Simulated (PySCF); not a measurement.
Gas-phase reaction: In(CH3)3 + InH = 2 InH3 + C3H4 (allene)

Computed with PySCF and rigid-rotor harmonic-oscillator thermochemistry at 1 bar. † marks an energy on the PBE0/def2-TZVP geometry and frequencies; other levels use their own. MP2 and CCSD(T) freeze the core. All species are closed-shell singlets. B3LYP is the form with VWN-RPA correlation. In: scalar-relativistic def2 core potential, no spin-orbit coupling. Methyl groups turn as free rotors in In(CH3)3. InH, InH3: computed as isolated molecules; such fragments, hydroxides, amides, oligomers or adducts are transient or little studied in the gas. MP2 isn't extrapolated to the basis-set limit; its ΔH°(298 K) is 300.1 kJ in def2-SVP and 345.9 kJ in def2-TZVPP. CCSD(T) isn't extrapolated to the basis-set limit. The harmonic model lacks anharmonicity and excited electronic states, which grow with temperature; levels with a mode under 35 cm⁻¹ are left out. Soft modes under 120 cm⁻¹ make the harmonic entropy rough for In(CH3)3.

```
level              ΔE electronic, kJ  ΔH°(298 K), kJ  ΔS°(298 K), J/K  ΔG°(1400 K), kJ
-----------------  -----------------  --------------  ---------------  ---------------
B3LYP/def2-TZVP†                 333             283              122              102
CCSD(T)/def2-SVP†                333             283              122              102
HF/def2-TZVP†                    301             252              122               71
M06-2X/def2-TZVP†                369             319              122              138
MP2/def2-SVP†                    350             300              122              119
MP2/def2-TZVPP†                  396             346              122              165
PBE0/def2-TZVP                   354             305              122              124
```
ΔH° is lowest at HF/def2-TZVP† and highest at MP2/def2-TZVPP†. No reference value is set beside these.
